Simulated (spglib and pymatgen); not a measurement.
Film: SbRh2, Pnma (No. 62), a = 5.8069 Å, b = 4.1763 Å, c = 7.9679 Å, α = β = γ = 90.00°.

Substrate: SrTiO3, Pm-3m (No. 221), a = b = c = 3.9127 Å, α = β = γ = 90.00°; face (110).

Q: How well do low-index faces of SbRh2 match SrTiO3 (110)? Give a small common cell within about 3 % in length and 1 % in angle.

A: This is not unique; one that fits is lattice matching after Zur and McGill, cells up to 250 Å², about 3 % in length and 1 % in angle, strain as put on the film; geometry alone, chemistry at the interface ignored.

```json
[
 {"film face": "(100)", "film meshes": "4", "substrate meshes": "6", "area (Å²)": "129.9", "side 1 (Å)": "7.83", "side 2 (Å)": "16.60", "angle (°)": "90.0", "strain 1 (%)": "-1.8", "strain 2 (%)": "-0.6"},
 {"film face": "(010)", "film meshes": "none", "substrate meshes": "–", "area (Å²)": "–", "side 1 (Å)": "–", "side 2 (Å)": "–", "angle (°)": "–", "strain 1 (%)": "–", "strain 2 (%)": "–"},
 {"film face": "(001)", "film meshes": "8", "substrate meshes": "9", "area (Å²)": "194.9", "side 1 (Å)": "11.74", "side 2 (Å)": "16.60", "angle (°)": "90.0", "strain 1 (%)": "+1.1", "strain 2 (%)": "-0.6"},
 {"film face": "(110)", "film meshes": "none", "substrate meshes": "–", "area (Å²)": "–", "side 1 (Å)": "–", "side 2 (Å)": "–", "angle (°)": "–", "strain 1 (%)": "–", "strain 2 (%)": "–"}
]
```

SrTiO3: Structure: Materials Project mp-5229, relaxed with DFT.

The structure is the DFT-relaxed one (GGA, GGA+U or r2SCAN) of Materials Project entry mp-21359. Worked out with spglib and pymatgen to 0.01 Å.
